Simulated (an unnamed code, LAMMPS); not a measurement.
# Which site? Cd in place of Zn in Zn39S26Se13 with crystalline order left by the classical run (78 atoms), part 3 of 3

At which site of Zn39S26Se13 with crystalline order left by the classical run (78 atoms) does Cd in place of Zn cost least, and what about the site decides it?

unnamed code; Kohn-Sham DFT, PBE, PAW (set soft_2, large core), plane waves.

The cell: 39 Zn, 26 S and 13 Se. The quench rate of 10 K/ps is many orders above laboratory rates. The network of bonds at the start is that of the classical potential that made the cell. The Brillouin zone is sampled at Γ only, in a cell whose shortest periodic width is 12 Å.

So far. Step 7 (Cd on a site of Zn, site Zn21): The relaxation converged after 4 steps, 0.566 eV below its start, with a largest force component of 0.048 eV/Å.

### Step 8. Cd on a site of Zn, site Zn35

The site has 4 bonded neighbours (Se2S2) at 2.40 Å on average. 

The input, input.yaml:

```yaml
crystal:
  lattice:
    - [11.8, 0.0, 0.0]
    - [0.0, 11.8, 0.0]
    - [0.0, 0.0, 11.8]
  atoms:
    [... atom lines 1 to 31 left out ...]
    - { symbol: Zn, position: [0.76295, 0.65196, 0.64763] }
    - { symbol: Zn, position: [0.45178, 0.39892, 0.24563] }
    - { symbol: Zn, position: [0.04928, 0.89241, 0.04174] }
    - { symbol: Cd, position: [0.55128, 0.15539, 0.04921] }
    - { symbol: Zn, position: [0.76361, 0.40316, 0.14356] }
    - { symbol: Zn, position: [0.16407, 0.16904, 0.83381] }
    - { symbol: Zn, position: [0.15542, 0.65358, 0.83094] }
    [... atom lines 39 to 78 left out ...]
kpoints:
  mp_grid: { grid: [1, 1, 1] }
hamiltonian:
  xc: pbe
  pseudopotentials: { kind: paw, core: large }
scf:
  occupations: { method: gaussian, width: 0.025 }
output:
  forces: true
  eigenvalues: true
relax:
  f_tol: 0.05
  max_steps: 90
```

Command:

```bash
> dft run input.yaml --threads 4 --pin off --max-ram 8192MiB --backend cpu --events-out ev --progress --plain --runs-dir out
```

Numbers of over 12 decimals in the logs are rounded to 6 here.

The program printed:

```text
[...]
Crystal: 78 atoms, lattice volume = 1643.032 Å³
Basis set: ecut = 420 eV, 31967 PW (Γ), exchange–correlation on 160×160×160 points (8 copies of the dense FFT grid, shifted against one another)
Bands: 433, of which v1, the nominal top of the filled ones, is band 355 counted from 1 (354 counted from 0)
Symmetry: 1 space group operations
[...]
k-points: 1
[...]
SCF iter   1: F=—  HF=-191406.368641 eV  |F-HF|=—  |Δ(HF+E_count)|=         —  Δρ=3.70e-2  dr2=1.58e1  ethr=3.10e-3  ⟨swp⟩=8.0  Hψ=1822  notcnv=0  defer=49
[...]
SCF iter  10: F=—  HF=-191402.188177 eV  |F-HF|=—  |Δ(HF+E_count)|=   1.35e-4  Δρ=2.55e-5  dr2=1.67e-5  ethr=8.80e-9  ⟨swp⟩=16.0  Hψ=2752  notcnv=0
SCF iter  11: F=-191402.188186 eV  HF=-191402.188204 eV  |F-HF|=1.77e-5  |Δ(HF+E_count)|=   2.75e-5  Δρ=3.14e-5  dr2=1.03e-5  ethr=2.35e-9  ⟨swp⟩=5.0  Hψ=1767  notcnv=0
SCF 1 converged in 11 iterations: F = -191402.188186 eV  dr2 = 1.03e-5
[...]
relax step   1: F+E_penalty+E_count = -191402.18818642 eV  Δ(F+E_penalty+E_count) = +0.000e0 eV  max|allowed force component| = 1.382e0 eV/Å  Δτ_max = 0.0000 Å  (11 SCF iters, dr2 threshold 6.25e-5 eV, accepted)
[...]
relax step   2: F+E_penalty+E_count = -191402.68575603 eV  Δ(F+E_penalty+E_count) = -4.976e-1 eV  max|allowed force component| = 2.685e-1 eV/Å  Δτ_max = 0.1631 Å  (6 SCF iters, dr2 threshold 1.00e-4 eV, accepted)
[...]
relax step   3: F+E_penalty+E_count = -191402.70828505 eV  Δ(F+E_penalty+E_count) = -2.253e-2 eV  max|allowed force component| = 1.003e-1 eV/Å  Δτ_max = 0.0483 Å  (6 SCF iters, dr2 threshold 4.51e-6 eV, accepted)
[...]
relax step   4: F+E_penalty+E_count = -191402.71238705 eV  Δ(F+E_penalty+E_count) = -4.102e-3 eV  max|allowed force component| = 1.766e-2 eV/Å  Δτ_max = 0.0351 Å  (7 SCF iters, accepted)
SCF converged after 7 iterations
Free energy (F): -191402.712387 eV
[...]
Internal energy: -191402.712387 eV  (E = F + TS)
E sigma→0 (E₀):  -191402.712387 eV
Fermi energy:    6.628485 eV
[...]
Σ components = -191402.712387   (vs F -191402.712387, Δ=0.00e0)
--- Forces (eV/Å), atoms counted from 1 ---
  atom   1  Zn     0.00232625    -0.00103355     0.00054018
  atom   2  Zn     0.00107424    -0.00478241     0.00425598
  atom   3  Zn     0.00027087     0.00183526    -0.00295321
  atom   4  Zn     0.00216486    -0.00499748     0.00608677
[...]
atom  78  Se     0.00219650    -0.00185609    -0.00142432
  max |Σ_I F_I| component: 3.29e-5 eV/Å
--- Band table (eV) ---
[...]
--- Relaxed structure (4 steps of the walk, 4 accepted, 0 SCFs on fresh bases) ---
  F+E_penalty+E_count = -191402.71238705 eV   max|allowed force component| = 1.766e-2 eV/Å
  atoms:
    - { symbol: Zn, position: [0.174756, 0.434106, 0.390248] }
    - { symbol: Zn, position: [0.345878, 0.396632, 0.926567] }
    - { symbol: Zn, position: [0.560752, 0.651500, 0.036183] }
    - { symbol: Zn, position: [0.866636, 0.156085, 0.943588] }
[...]
- { symbol: Se, position: [0.503547, 0.526075, 0.884737] }
```

It took 1.7 min on 4 threads of Arm Neoverse V1, shared host; peak memory 2.3 GiB; 6.7 min of CPU time.

The relaxation converged after 4 steps, 0.524 eV below its start, with a largest force component of 0.018 eV/Å.

### Step 9. Cd on a site of Zn, site Zn13

The site has 4 bonded neighbours (S4) at 2.37 Å on average. 

Input and log are left out; they have the form of those shown for this kind of step.

The job ended after 1.7 min (4 threads of Arm Neoverse V1, shared host; peak memory 2.3 GiB; 6.6 min of CPU time).

The relaxation converged after 4 steps, 0.541 eV below its start, with a largest force component of 0.022 eV/Å.

Local excerpt of 10 atoms (numbers count through the whole input) about the Cd atom, after relaxation; x, y, z are measured from there.

```
atom      x      y      z  distance (Å)  bonds
Cd13   0.00   0.00   0.00          0.00      4
 S44  -1.89   1.50   0.62          2.49      4
 S64   0.60  -1.63   1.83          2.52      4
 S40  -0.64  -1.62  -1.84          2.54      4
 S47   2.02   1.47  -0.68          2.59      4
 Zn7   3.12  -0.48  -1.06          3.33      3
 Zn6   1.03  -0.08   3.53          3.68      4
Zn35  -1.31  -0.08  -3.49          3.73      4
Zn39  -3.59   0.03   1.25          3.81      4
Zn36   1.23   2.89  -2.37          3.94      4
```

The column of bonds counts only the pairs Zn-S within 2.77 Å, Zn-Se within 2.88 Å, S-Cd within 2.98 Å; other neighbours, such as metal atoms beside each other in a compound, aren't counted, and periodic images can show an atom twice.

The largest move is 0.23 Å, by S47.

### Step 10. The sites compared

All these cells hold the same atoms, so their energies can be compared with no chemical potential.

```
site  neighbours  mean distance (Å)  atoms within 6 Å  energy over the best site (eV)  before relaxation (eV)  gain on relaxing (eV)
Zn13          S4               2.37                37                            0.00                    0.00                   0.54
Zn35       Se2S2               2.40                39                            0.03                    0.01                   0.52
Zn15          S3               2.26                40                            0.09                    0.13                   0.58
Zn21       Se2S2               2.39                39                            0.13                    0.16                   0.57
 Zn3        Se3S               2.41                39                            0.14                    0.12                   0.52
```

Neighbours are those of the relaxed host within 2.83 Å (Zn-S), 2.88 Å (Zn-Se); other pairs aren't counted.

### Step 11. What came out

The cheapest site is Zn13 (4 neighbours, S4); the dearest, Zn3 (4 neighbours, Se3S), costs 0.14 eV more. By coordination the energies over the best site are 0.09 eV with 3 neighbours and 0.00 to 0.14 eV with 4 neighbours. Relaxation gains 0.52 to 0.58 eV and leaves the best site the same.

**Limits.** Defects are neutral and interact with their images. In a disordered cell the relaxation can also rearrange atoms far from the site. Only 5 of the 39 Zn sites were tried; unless symmetry makes the others alike to these, a cheaper one may exist. The stress is far from hydrostatic: its diagonal is 3.9, -0.8, 3.8 GPa, compression counted positive. The pressure of 2.3 GPa means that a free cell would grow at this level.

The DFT runs together took 12 min of wall time.

[Logs are printed without paths, hosts, clocks, repeated set-up lines and the standing remarks that a program may print on its own settings, such as how far it seeks lower states.]

[Hosts, paths, dates, database ids (printed as entryN), source tags and the programs' standing remarks are cut or masked in the printed files.]
